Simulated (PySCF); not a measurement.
Gas-phase reaction: 3 C2H2 (acetylene) + 5 H2 = 2 C3H8

Computed with PySCF (xtb for GFN2) and rigid-rotor harmonic-oscillator thermochemistry at 1 bar. 'Table' is the NASA 1993 thermochemical table (part measured, part estimated). † marks an energy on the PBE0/def2-TZVP geometry and frequencies; other levels use their own. MP2 and CCSD(T) freeze the core. All species are closed-shell singlets. MP2 isn't extrapolated to the basis-set limit. CCSD(T) isn't extrapolated to the basis-set limit.

Levels: a) LDA/def2-TZVP†; b) PBE0/def2-QZVP†; c) GFN2-xTB; d) MP2/def2-TZVPP†; e) CCSD(T)/def2-SVP†.

Task: Order the levels by the distance of their ΔH°(298 K) from the table for this reaction, closest first.

Result: d (-10 kJ), e (-65 kJ), b (-125 kJ), c (-161 kJ), a (-257 kJ)

The table gives -894 kJ. The order holds for this reaction alone, and for the 1993 entries, some of which have been revised since.
